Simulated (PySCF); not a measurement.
C4H9O, multiplicity 2. Atoms are numbered in the order given.

```xyz
14

C     -1.9740     0.2942     0.9190
C     -1.4581    -0.3217    -0.3334
C      0.0303    -0.6813    -0.2873
C      0.9373     0.5378    -0.1702
O      2.3084     0.2048    -0.1852
H     -1.5938    -0.0338     1.8925
H     -2.8492     0.9491     0.9109
H     -1.6522     0.3463    -1.1940
H     -2.0317    -1.2468    -0.5631
H      0.2156    -1.3529     0.5746
H      0.3193    -1.2462    -1.1900
H      0.6617     1.1232     0.7332
H      0.7733     1.2038    -1.0351
H      2.4760    -0.3552     0.5839
```
Charge 0, spin multiplicity 2.

Geometry: r2SCAN-D4/def2-SVP. The isomer is the one that the SMILES or the coordinates give; other isomers of the formula were not compared. The values are those of a single conformer.

Method: PySCF 2.14.0 with r2SCAN-D4/def2-SVP.

Harmonic, unscaled wavenumbers; measured fundamentals usually lie a few per cent lower.

### Question
Give all harmonic wavenumbers and intensities. (An estimate is asked for; the answer gives what the named calculation found.)

### Answer

| mode | ν (cm⁻¹) | IR (km/mol) | moving atoms (share of kinetic energy) |
|---|---|---|---|
| 1 | 106 | 4.0 | H 39 %, C 39 %, O 21 % |
| 2 | 147 | 1.6 | C 56 %, H 33 %, O 11 % |
| 3 | 180 | 1.2 | H 97 % |
| 4 | 250 | 9.3 | H 50 %, C 42 % |
| 5 | 319 | 83.0 | H 82 %, C 13 % |
| 6 | 363 | 35.9 | C 44 %, H 33 %, O 23 % |
| 7 | 479 | 4.5 | H 47 %, C 34 %, O 19 % |
| 8 | 516 | 37.9 | H 66 %, C 28 % |
| 9 | 782 | 1.4 | H 80 %, C 20 % |
| 10 | 815 | 6.4 | H 65 %, C 34 % |
| 11 | 896 | 1.2 | H 55 %, C 45 % |
| 12 | 956 | 4.2 | H 63 %, C 36 % |
| 13 | 1038 | 10.9 | C 55 %, H 42 % |
| 14 | 1090 | 111.4 | H 39 %, C 36 %, O 24 % |
| 15 | 1110 | 14.2 | C 55 %, H 44 % |
| 16 | 1117 | 8.9 | H 47 %, C 40 %, O 14 % |
| 17 | 1175 | 2.9 | H 71 %, C 28 % |
| 18 | 1214 | 2.5 | H 69 %, C 30 % |
| 19 | 1299 | 7.7 | H 80 %, C 19 % |
| 20 | 1314 | 1.3 | H 74 %, C 25 % |
| 21 | 1351 | 2.2 | H 72 %, C 27 % |
| 22 | 1388 | 10.3 | H 73 %, C 22 % |
| 23 | 1411 | 33.3 | H 74 %, C 24 % |
| 24 | 1432 | 17.1 | H 89 %, C 10 % |
| 25 | 1437 | 0.3 | H 83 %, C 17 % |
| 26 | 1463 | 2.0 | H 90 %, C 10 % |
| 27 | 1491 | 1.3 | H 92 %, C 8 % |
| 28 | 2941 | 31.3 | H 94 % |
| 29 | 2965 | 63.0 | H 94 % |
| 30 | 3003 | 25.7 | H 94 % |
| 31 | 3035 | 27.8 | H 92 %, C 8 % |
| 32 | 3068 | 16.5 | H 92 %, C 8 % |
| 33 | 3088 | 52.6 | H 91 %, C 9 % |
| 34 | 3135 | 12.8 | H 95 % |
| 35 | 3253 | 9.6 | H 89 %, C 11 % |
| 36 | 3818 | 22.4 | H 94 % |
